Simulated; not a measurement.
Input (r2SCANh/def2-TZVPD):

Input for the program:
```yaml
crystal:
  periodic: [false, false, false]
  atoms:
    - {symbol: N, position_ang: [-0.00000000, -0.00000000, -1.72022924]}
    - {symbol: C, position_ang: [-0.00000000, -0.00000000, -0.58190494]}
    - {symbol: C, position_ang: [0.00000000, 0.00000000, 0.78307236]}
    - {symbol: N, position_ang: [0.00000000, 0.00000000, 1.93863969]}
    - {symbol: H, position_ang: [-0.00000000, -0.00000000, -2.73587765]}
basis:
  gaussian:
    orbitals: def2-TZVPD
hamiltonian:
  xc: {name: r2SCANh}
total_charge: 1
output: {forces: true}
```

End of the output:

```
integrals: 0.05 GiB planned
757 factors; their error is unknown
mean field: 0.58 GiB planned
mean field evaluation 1: about -5050.4063 eV, gradient 6.3e1 eV
mean field evaluation 2: about -5043.1874 eV, gradient 8.2e1 eV
mean field evaluation 4: about -5057.5685 eV, gradient 7.6e0 eV
mean field evaluation 8: about -5057.6871 eV, gradient 2.4e-1 eV
mean field evaluation 16: about -5057.6851 eV, gradient 2.4e-5 eV
mean field -5057.68512725 eV, -185.8665002042 hartree, gradient 2.4e-5 eV, S^2 0.000000; 0 other end points of the search recorded, 0 dependent functions left out
the calculation of the forces begins
reference -5057.68513443 eV, -185.8665004681 hartree; 13, 13 occupied and 144, 144 virtual orbitals, 757 factors
Total energy: -5057.68513443 eV, -185.8665004681 hartree
Atom 0 at    -0.000000    -0.000000    -1.720229 Å, force    -0.000000    -0.000000     0.026681 eV/Å
Atom 1 at    -0.000000    -0.000000    -0.581905 Å, force     0.000000     0.000000     0.118678 eV/Å
Atom 2 at     0.000000     0.000000     0.783072 Å, force    -0.000000     0.000000    -0.284874 eV/Å
Atom 3 at     0.000000     0.000000     1.938640 Å, force     0.000000    -0.000000     0.042677 eV/Å
Atom 4 at    -0.000000    -0.000000    -2.735878 Å, force     0.000000    -0.000000     0.096839 eV/Å
Dipole moment:    -0.000000    -0.000000    -1.197086 e Å
```

It need not be the lowest isomer of its formula.
